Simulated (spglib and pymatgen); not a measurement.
**BaIn$_{4}$Ir in Pmma**

Space group Pmma (No. 51); a = 8.6895 Å, b = 4.4442 Å, c = 8.0225 Å, α = β = γ = 90.00°

| atom | site | symmetry | x | y | z |
|---|---|---|---|---|---|
| Ba | 2e | mm2 | 0.2500 | 0.0000 | 0.6065 |
| In | 2f | mm2 | 0.7500 | 0.5000 | 0.0544 |
| In | 4j | .m. | 0.0704 | 0.5000 | 0.2958 |
| In | 2a | .2/m. | 0.0000 | 0.0000 | 0.0000 |
| Ir | 2e | mm2 | 0.2500 | 0.0000 | 0.1820 |

Q: Decompose the zone-centre vibrations into irreducible representations and say which are IR or Raman active.

A: Point group mmm, 12 atoms in the primitive cell, 36 modes. Γ = 5Ag + B1g + 5B2g + 4B3g + 2Au + 7B1u + 5B2u + 7B3u. Acoustic: B1u + B2u + B3u. IR active: 6B1u + 4B2u + 6B3u. Raman active: 5Ag + B1g + 5B2g + 4B3g. Silent: 2Au. (Labels as in phonopy's character tables, standard setting.)

The structure is the DFT-relaxed one (GGA, GGA+U or r2SCAN) of Materials Project entry mp-639150. By spglib and pymatgen, symprec 0.01 Å.
